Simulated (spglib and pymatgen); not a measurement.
```cif
data_Ag4Cl24Rb8Sm4
_chemical_formula_sum 'Rb8 Sm4 Ag4 Cl24'
_space_group_name_H-M_alt 'Fm-3m'
_space_group_IT_number 225
_space_group_name_Hall '-F 4 2 3'
_cell_length_a 10.87638
_cell_length_b 10.87638
_cell_length_c 10.87638
_cell_angle_alpha 90.000
_cell_angle_beta 90.000
_cell_angle_gamma 90.000
loop_
_atom_site_label
_atom_site_type_symbol
_atom_site_symmetry_multiplicity
_atom_site_Wyckoff_symbol
_atom_site_fract_x
_atom_site_fract_y
_atom_site_fract_z
_atom_site_occupancy
Rb1 Rb 8 c 0.25000 0.25000 0.25000 1
Sm1 Sm 4 a 0.00000 0.00000 0.00000 1
Ag1 Ag 4 b 0.50000 0.50000 0.50000 1
Cl1 Cl 24 e 0.00000 0.00000 0.24737 1
```

Q: With the formal charges Rb +1, Sm +3, Ag +1, Cl -1, give the electrostatic site potentials and the Ewald energy per formula unit.

A: Ewald energy -70.70 eV per Rb2SmAgCl6 (-6821 kJ/mol). Potentials: Rb (8c) -7.13 V, Sm (4a) -21.28 V, Ag (4b) -11.50 V, Cl (24e) 8.63 V (zero of potential: the cell average). This is the point-charge term alone, without repulsion, polarisation or covalency.

The structure is the DFT-relaxed one (GGA, GGA+U or r2SCAN) of Materials Project entry mp-1111725. Analysis: spglib and pymatgen, 0.01 Å.
